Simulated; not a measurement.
PBE against PBE0 for Al2(mu-H)2(Me)4, multiplicity 1. Each level is taken at its own relaxed geometries (where no basis is named, def2-SVP; DFT functionals carry a dispersion term only where D3 is named).

The structure compared is the lowest at PBE0 among those that both levels reach and that pass the checks made (modes over 15 cm⁻¹, clear bonding, no singlet with degenerate open orbitals and, where defined, T1 under 0.022 for singlets or 0.03 for open shells and <S²> within 0.1 of the pure value). Its geometry at PBE0:

```xyz
20

Al    -0.0592     0.9630    -0.8891
Al     0.0540    -0.9628     0.8896
H     -1.1069     0.2059     0.2934
C      0.4453     2.7521    -0.2735
H      1.3208     3.1300    -0.8280
H      0.6993     2.7747     0.7983
H     -0.3720     3.4750    -0.4348
C     -0.6345     0.4583    -2.6914
H      0.1423     0.6946    -3.4379
H     -1.5422     1.0100    -2.9886
H     -0.8590    -0.6169    -2.7781
H      1.1006    -0.2065    -0.2938
C      0.6246    -0.4544     2.6924
H      1.5280    -1.0095     2.9961
H     -0.1570    -0.6839     3.4361
H      0.8538     0.6200     2.7761
C     -0.4358    -2.7556     0.2730
H      0.4218    -3.4460     0.3415
H     -0.7819    -2.7635    -0.7729
H     -1.2420    -3.1845     0.8915
```
Charge 0, spin multiplicity 1.

```tsv
quantity	PBE	PBE0	PBE − PBE0
mean Al–Al bond (Å)	2.644	2.624	+0.020
mean Al–H bond (Å)	1.764	1.752	+0.013
mean C–Al bond (Å)	1.969	1.958	+0.011
mean C–H bond (Å)	1.110	1.103	+0.008
highest mode (cm⁻¹)	3067	3152	-85
harmonic zero-point energy (kcal/mol)	97.38	100.33	-2.95
```

The ab initio and DFT runs are restricted. PBE started from a stationary point reached with GFN2-xTB; PBE0 started from a stationary point reached with GFN2-xTB. Only some starts were tried; other isomers or loose complexes may lie lower. Modes are matched by rank, not by symmetry. 

PBE0 is itself an approximate functional, so these are differences between two approximations. Differences are taken before rounding.
Bonds are judged by distance (1.2 times the sum of covalent radii, 1.32 for bridging hydrogen, 1.5 where pieces are held stiffly; atoms across a flat four-ring of two O, N, S or halogen bridges, and doubly bridged s-block atoms, are not joined).
